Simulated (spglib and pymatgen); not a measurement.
LuCoO3 structure problem

An unreduced description of a crystal follows.

```xyz
20
Lattice="7.0285 -2.0018 1.4057 -1.3424 3.9973 9.5381 -4.8110 -0.2633 2.5477" Properties=species:S:1:pos:R:3 pbc="T T T"
Co    -0.1475    -0.2115     1.2545
Co     3.3667    -1.2124     1.9573
Co     2.6955     0.7862     6.7264
Co    -0.8187     1.7871     6.0235
Lu     5.2264    -0.7471     4.5849
Lu     1.6052     0.3630     3.6914
Lu     3.7859     1.2095     9.7614
Lu     0.1646     2.3196     8.8678
O     -3.4434     3.7623    10.6617
O      1.8060    -0.1880     1.3854
O     -1.8034     1.6499     7.7104
O      0.8825     1.4951     6.9364
O     -1.0564    -0.1141     5.8130
O     -4.6451     1.6611     6.8844
O      0.8992     1.9152    12.8413
O      4.5086     0.0774     6.5164
O     -1.3688     1.9043    10.3921
O     -0.3192    -0.6060     3.1591
O      1.6365     1.4233    10.1874
O      1.9488    -0.5950     5.6084
```

Task: Find the space group, the conventional cell and the occupied Wyckoff positions.

Result: Orthorhombic, point group mmm, Pearson symbol oP20; the primitive cell holds 20 atoms. Sites, in one of the equivalent choices of origin:

Space group Pnma (No. 62); a = 5.450 Å, b = 7.306 Å, c = 5.067 Å, α = 90.00°, β = 90.00°, γ = 90.00°

```csv
atom,site,symmetry,x,y,z
Lu,4c,.m.,0.0800,0.2500,0.4759
Co,4a,-1,0.0000,0.0000,0.0000
O,8d,1,0.3054,0.0561,0.1868
O,4c,.m.,0.0373,0.7500,0.1148
```

Coordinates from mp-550950 of the Materials Project (computed, not measured). Worked out with spglib and pymatgen to 0.01 Å.
